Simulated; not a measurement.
Data:

```yaml
crystal:
  lattice:
    - [4.83567, 0.00000, 0.00000]
    - [-2.41783, 4.18781, 0.00000]
    - [0.00000, 0.00000, 7.93976]
  atoms:
    - { symbol: In, position: [0.66667, 0.33333, 0.00010] }
    - { symbol: In, position: [0.33333, 0.66667, 0.50010] }
    - { symbol: Bi, position: [0.66667, 0.33333, 0.62510] }
    - { symbol: Bi, position: [0.33333, 0.66667, 0.12510] }
```

**Question.** Determine the space group and list the independent atoms.

**Answer.** Hexagonal, point group 6mm, Pearson symbol hP4, wurtzite structure; the primitive cell holds 4 atoms. Sites, in one of the equivalent choices of origin:

Space group P6₃mc (No. 186); a = 4.8357 Å, b = 4.8357 Å, c = 7.9398 Å, α = 90.00°, β = 90.00°, γ = 120.00°

```
atom  site  symmetry       x       y       z
----  ----  --------  ------  ------  ------
In      2b       3m.  0.6667  0.3333  0.0001
Bi      2b       3m.  0.3333  0.6667  0.1251
```

Cell and atoms are relaxed ones (PBE, not spin-polarised, no dispersion term). This is a model phase: the elements were set into a structure type, and it need not exist. (spglib and pymatgen; tolerance 0.01 Å.)
